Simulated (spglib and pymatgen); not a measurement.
**LiZn13 structure problem**

Space group Fm-3c (No. 226); a = 12.0323 Å, b = 12.0323 Å, c = 12.0323 Å, α = 90.00°, β = 90.00°, γ = 90.00°

```csv
atom,site,symmetry,x,y,z
Li,8a,432,0.2500,0.2500,0.2500
Zn,8b,m-3.,0.0000,0.0000,0.0000
Zn,96i,m..,0.0000,0.1194,0.1807
```

Primitive lattice vectors (Å):
```
0.0000  6.0162  6.0162
6.0162  0.0000  6.0162
6.0162  6.0162  0.0000
```

Problem. Give the reciprocal lattice vectors (with 2π) and the volume of the Brillouin zone.

Solution. rows in 1/Å:
```
-0.5222   0.5222   0.5222
 0.5222  -0.5222   0.5222
 0.5222   0.5222  -0.5222
```

Zone volume 0.5696 Å⁻³.

Problem. Reduce the Γ-centred 6×6×6 Monkhorst–Pack mesh by symmetry and time reversal: how many points are left?

Solution. 16 of 216.

Structure: Materials Project mp-1193737, relaxed with DFT. Analysis: spglib and pymatgen, 0.01 Å.
